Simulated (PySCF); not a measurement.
Gas-phase reaction: 2 GeBr2 + 3 GeHCl3 → 3 GeHCl + 2 GeCl3 + 2 Br2

Energies from PySCF, thermal terms from the rigid-rotor harmonic-oscillator model, ideal gas at 1 bar. † marks an energy on the PBE0/def2-TZVP geometry and frequencies; other levels use their own. MP2 freezes the core. 6-31G* has spherical d functions here. Open shells (unrestricted): GeCl3 (multiplicity 2); the rest are closed-shell singlets. B3LYP is the form with VWN-RPA correlation. Br, Ge: all electrons, no relativistic terms. GeHCl, GeCl3: computed as isolated molecules; such fragments, hydroxides, amides, oligomers or adducts are transient or little studied in the gas. MP2 isn't extrapolated to the basis-set limit; its ΔH°(298 K) is 1048.5 kJ in def2-SVP and 1049.6 kJ in def2-TZVPP. The harmonic model lacks anharmonicity and excited electronic states, which grow with temperature; levels with a mode under 35 cm⁻¹ are left out. Soft modes under 120 cm⁻¹ make the harmonic entropy rough for GeBr2.

ΔH° and ΔS° at 298 K: B3LYP/def2-TZVP† 875 kJ, 329 J/K; HF/6-31G* 894 kJ, 332 J/K; HF/def2-TZVP† 909 kJ, 329 J/K; MP2/def2-SVP† 1048 kJ, 329 J/K; MP2/def2-TZVPP† 1050 kJ, 329 J/K.

Problem. With the heat capacities included, give log10 K (1 bar) at 500, 600, 1400, 1600, 2500 K from B3LYP/def2-TZVP†, HF/6-31G*, HF/def2-TZVP†, MP2/def2-SVP†, MP2/def2-TZVPP†.

Solution. 
```
T (K)  B3LYP/def2-TZVP†  HF/6-31G*  HF/def2-TZVP†  MP2/def2-SVP†  MP2/def2-TZVPP†
-----  ----------------  ---------  -------------  -------------  ---------------
500               -74.2      -76.1          -77.8          -92.4            -92.5
600               -59.0      -60.6          -62.0          -74.2            -74.3
1400              -16.0      -16.5          -17.3          -22.5            -22.5
1600              -12.0      -12.5          -13.1          -17.7            -17.7
2500               -2.1       -2.3           -2.8           -5.7             -5.8
```
